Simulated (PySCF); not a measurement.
Gas-phase reaction: AlHCl₂ + O = AlCl₂OH

Energies from PySCF, thermal terms from the rigid-rotor harmonic-oscillator model, ideal gas at 1 bar. † marks an energy on the PBE0/def2-TZVP geometry and frequencies. MP2 and CCSD(T) freeze the core. Open shells (unrestricted): O (multiplicity 3, electronic degeneracy 9); the rest are closed-shell singlets. Spin-orbit splitting is ignored; it lowers the true energy and changes the entropy of O. AlHCl₂, AlCl₂OH: computed as isolated molecules; such fragments, hydroxides, amides, oligomers or adducts are transient or little studied in the gas. MP2 isn't extrapolated to the basis-set limit; its ΔH°(298 K) is -586.8 kJ in def2-SVP and -633.8 kJ in def2-TZVPP. CCSD(T) isn't extrapolated to the basis-set limit; its ΔH°(298 K) is -547.2 kJ in def2-SVP and -590.4 kJ in def2-TZVPP. The harmonic model lacks anharmonicity and excited electronic states, which grow with temperature; levels with a mode under 35 cm⁻¹ are left out.

```
level                ΔE electronic, kJ  ΔH°(298 K), kJ  ΔS°(298 K), J/K  ΔG°(2500 K), kJ
-------------------  -----------------  --------------  ---------------  ---------------
CCSD(T)/def2-TZVPP†               -606            -590             -127             -271
HF/def2-TZVP†                     -398            -382             -127              -63
M06-2X/def2-TZVP†                 -631            -615             -127             -296
MP2/def2-TZVPP†                   -650            -634             -127             -315
PBE/def2-TZVP†                    -637            -621             -127             -302
PBE0/def2-QZVP†                   -614            -598             -127             -279
r2SCAN/def2-TZVP†                 -623            -607             -127             -288
LDA/def2-TZVP†                    -739            -723             -127             -404
ωB97M-V/def2-TZVP†                -620            -604             -127             -284
ωB97X-V/def2-TZVP†                -614            -599             -127             -279
```
ΔH° is lowest at LDA/def2-TZVP† and highest at HF/def2-TZVP†. No reference value is set beside these.
